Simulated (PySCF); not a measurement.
Gas-phase reaction: 2 GaH₂Cl + Cl₂ = 2 GaHCl₂ + 2 H

Energies from PySCF, thermal terms from the rigid-rotor harmonic-oscillator model, ideal gas at 1 bar. † marks an energy on the PBE0/def2-TZVP geometry and frequencies; other levels use their own. MP2 and CCSD(T) freeze the core. 6-31G* has spherical d functions here. Open shells (unrestricted): H (multiplicity 2); the rest are closed-shell singlets. Ga: all electrons, no relativistic terms. GaH₂Cl, GaHCl₂: computed as isolated molecules; such fragments, hydroxides, amides, oligomers or adducts are transient or little studied in the gas. MP2 isn't extrapolated to the basis-set limit; its ΔH°(298 K) is -50.7 kJ in def2-SVP and -9.3 kJ in def2-TZVPP. CCSD(T) isn't extrapolated to the basis-set limit; its ΔH°(298 K) is -6.9 kJ in def2-SVP and 31.8 kJ in def2-TZVPP. The harmonic model lacks anharmonicity and excited electronic states, which grow with temperature; levels with a mode under 35 cm⁻¹ are left out.

| level | ΔE electronic, kJ | ΔH°(298 K), kJ | ΔS°(298 K), J/K | ΔG°(1800 K), kJ |
|---|---|---|---|---|
| CCSD(T)/def2-TZVPP† | 54 | 32 | 78 | -146 |
| HF/6-31G* | -68 | -91 | 77 | -268 |
| MP2/def2-TZVPP† | 13 | -9 | 78 | -187 |
| PBE/def2-SVP | 39 | 18 | 78 | -158 |
| PBE/def2-TZVP† | 67 | 45 | 78 | -133 |
| PBE0/def2-TZVP | 51 | 29 | 78 | -149 |
| r2SCAN/def2-TZVP† | 48 | 26 | 78 | -151 |
| LDA/def2-TZVP† | 100 | 78 | 78 | -100 |
| ωB97M-V/def2-TZVP† | 64 | 42 | 78 | -135 |
| ωB97X-V/def2-TZVP† | 59 | 37 | 78 | -141 |
ΔH° is lowest at HF/6-31G* and highest at LDA/def2-TZVP†. No reference value is set beside these.
